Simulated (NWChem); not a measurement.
```json
[
 {"": "A", "SMILES": "C1CNCCO1", "formula": "C4H9NO", "geometry optimised at": "B3LYP/6-31G* (spherical d)"},
 {"": "B", "SMILES": "CC(=O)N(C)C", "formula": "C4H9NO", "geometry optimised at": "B3LYP/6-31G* (spherical d)"},
 {"": "C", "SMILES": "F[Si](F)(NC)F", "formula": "CH4F3NSi", "geometry optimised at": "PBE0/def2-SVP"},
 {"": "D", "SMILES": "N[SiH2]C(F)(F)F", "formula": "CH4F3NSi", "geometry optimised at": "PBE0/def2-SVP"}
]
```

Rank by dipole moment, lowest first, as NWChem gives it at B3LYP/def2-SVP. Flexible species stand in one conformer each, which need not be the lowest.

A (1.58 D), D (2.54 D), C (3.07 D), B (3.70 D)
